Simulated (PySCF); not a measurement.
Computed with B3LYP-D3(BJ)/def2-TZVP run with PySCF 2.14.0. All species are isolated molecules in the gas phase. B3LYP has the VWN-RPA correlation part, as in Gaussian. 

Reference species (SMILES): `[SiH3][Al]([SiH3])[SiH3]` (neutral, multiplicity 1).

- S1 oscillator strength = 0.000
- HOMO = -7.12 eV
- HOMO–LUMO gap = 4.34 eV
- dipole moment = 0.11 D

Changed species: `[SiH3][AlH][SiH3]` (2 of 3 H replaced by SiH3; the reference has 3 of 3 H replaced by SiH3).

Question: Predict the effect on the S1 oscillator strength, HOMO, HOMO–LUMO gap and dipole moment.

Answer: the S1 oscillator strength is nearly the same; the HOMO rises by 0.03 eV, to -7.09 eV; the HOMO–LUMO gap increases by 0.17 eV, to 4.51 eV; the dipole moment rises by 0.08 D, to 0.19 D.
